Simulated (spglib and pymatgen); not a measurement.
Space group Pnma (No. 62); a = 12.144 Å, b = 5.340 Å, c = 7.922 Å, α = 90.00°, β = 90.00°, γ = 90.00°

```tsv
atom	site	symmetry	x	y	z
Zn	4c	.m.	0.0919	0.7500	0.2992
Zn	4c	.m.	0.3964	0.2500	0.1949
Bi	4c	.m.	0.0981	0.2500	0.0155
P	4c	.m.	0.1988	0.2500	0.4751
O	8d	1	0.4931	0.0017	0.3273
O	8d	1	0.1269	0.0068	0.4940
O	4c	.m.	0.2083	0.7500	0.1069
O	4c	.m.	0.2444	0.2500	0.2923
```

Question: List all atoms of the conventional cell.

Answer: 40 atoms, in fractional coordinates:

| atom | x | y | z |
|---|---|---|---|
| Zn | 0.0919 | 0.7500 | 0.2992 |
| Zn | 0.4081 | 0.2500 | 0.7992 |
| Zn | 0.5919 | 0.7500 | 0.2008 |
| Zn | 0.9081 | 0.2500 | 0.7008 |
| Zn | 0.1036 | 0.7500 | 0.6949 |
| Zn | 0.3964 | 0.2500 | 0.1949 |
| Zn | 0.6036 | 0.7500 | 0.8051 |
| Zn | 0.8964 | 0.2500 | 0.3051 |
| Bi | 0.0981 | 0.2500 | 0.0155 |
| Bi | 0.4019 | 0.7500 | 0.5155 |
| Bi | 0.5981 | 0.2500 | 0.4845 |
| Bi | 0.9019 | 0.7500 | 0.9845 |
| P | 0.1988 | 0.2500 | 0.4751 |
| P | 0.3012 | 0.7500 | 0.9751 |
| P | 0.6988 | 0.2500 | 0.0249 |
| P | 0.8012 | 0.7500 | 0.5249 |
| O | 0.0069 | 0.5017 | 0.8273 |
| O | 0.0069 | 0.9983 | 0.8273 |
| O | 0.4931 | 0.0017 | 0.3273 |
| O | 0.4931 | 0.4983 | 0.3273 |
| O | 0.5069 | 0.5017 | 0.6727 |
| O | 0.5069 | 0.9983 | 0.6727 |
| O | 0.9931 | 0.0017 | 0.1727 |
| O | 0.9931 | 0.4983 | 0.1727 |
| O | 0.1269 | 0.0068 | 0.4940 |
| O | 0.1269 | 0.4932 | 0.4940 |
| O | 0.3731 | 0.5068 | 0.9940 |
| O | 0.3731 | 0.9932 | 0.9940 |
| O | 0.6269 | 0.0068 | 0.0060 |
| O | 0.6269 | 0.4932 | 0.0060 |
| O | 0.8731 | 0.5068 | 0.5060 |
| O | 0.8731 | 0.9932 | 0.5060 |
| O | 0.2083 | 0.7500 | 0.1069 |
| O | 0.2917 | 0.2500 | 0.6069 |
| O | 0.7083 | 0.7500 | 0.3931 |
| O | 0.7917 | 0.2500 | 0.8931 |
| O | 0.2444 | 0.2500 | 0.2923 |
| O | 0.2556 | 0.7500 | 0.7923 |
| O | 0.7444 | 0.2500 | 0.2077 |
| O | 0.7556 | 0.7500 | 0.7077 |

The structure is the DFT-relaxed one (GGA, GGA+U or r2SCAN) of Materials Project entry mp-554906. Analysis: spglib and pymatgen, 0.01 Å.
